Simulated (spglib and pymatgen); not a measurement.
Film: MgGaCu, Amm2 (No. 38), a = 8.2037 Å, b = 5.1513 Å, c = 8.7722 Å, α = β = γ = 90.00°.

Substrate: Ge, Fd-3m, origin choice 1 (No. 227), a = b = c = 5.6749 Å, α = β = γ = 90.00°; face (001).

Problem. Find a small coincidence cell for low-index faces of MgGaCu on Ge (001), and its misfit.

Solution. This is not unique; one that fits is lattice matching after Zur and McGill, cells up to 250 Å², about 3 % in length and 1 % in angle, strain as put on the film; geometry alone, chemistry at the interface ignored.

```tsv
film face	film meshes	substrate meshes	area (Å²)	side 1 (Å)	side 2 (Å)	angle (°)	strain 1 (%)	strain 2 (%)
(100)	none	–	–	–	–	–	–	–
(010)	none	–	–	–	–	–	–	–
(001)	4	10	161.0	8.03	20.06	90.0	-2.2	-2.6
(110)	none	–	–	–	–	–	–	–
```

Ge: Coordinates from mp-32 of the Materials Project (computed, not measured).

Coordinates from mp-1222023 of the Materials Project (computed, not measured). Worked out with spglib and pymatgen to 0.01 Å.
